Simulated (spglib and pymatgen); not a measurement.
Simulated powder pattern, Cu Kα, λ = 1.54184 Å (kinematic, ideal powder, no thermal factors, no anomalous dispersion; the 14 strongest lines at most, above 1 %, up to 2θ = 90°):

| 2θ (°) | I/Imax (%) |
|---|---|
| 27.98 | 33 |
| 29.31 | 22 |
| 32.56 | 100 |
| 40.96 | 18 |
| 51.97 | 20 |
| 52.48 | 28 |
| 57.83 | 4.5 |
| 60.06 | 25 |
| 62.69 | 16 |
| 66.14 | 4.5 |
| 77.00 | 9.1 |
| 81.46 | 10 |
| 81.87 | 7.7 |
| 85.71 | 14 |

Task: Pick the candidate that matches the pattern.
(A) ErH3, P-3c1 (No. 165), a = b = 6.2150 Å, c = 6.4939 Å, α = β = 90.00°, γ = 120.00°
(B) AlH3, Cmcm (No. 63), a = 6.4679 Å, b = 11.0329 Å, c = 6.5396 Å, α = β = γ = 90.00°
(C) Lu2Zn17, R-3m, hexagonal axes (No. 166), a = b = 8.8061 Å, c = 12.8971 Å, α = β = 90.00°, γ = 120.00°
(D) LuH3, P-3c1 (No. 165), a = b = 6.0948 Å, c = 6.3777 Å, α = β = 90.00°, γ = 120.00°

Result: D, LuH3, P-3c1 (No. 165), a = b = 6.0948 Å, c = 6.3777 Å, α = β = 90.00°, γ = 120.00°

Other candidates: AlH3, DFT-relaxed, Materials Project mp-1183246; ErH3, DFT-relaxed, Materials Project mp-1190750; Lu2Zn17, DFT-relaxed, Materials Project mp-30715.

Structure: Materials Project mp-1191245, relaxed with DFT. Worked out with spglib and pymatgen to 0.01 Å.
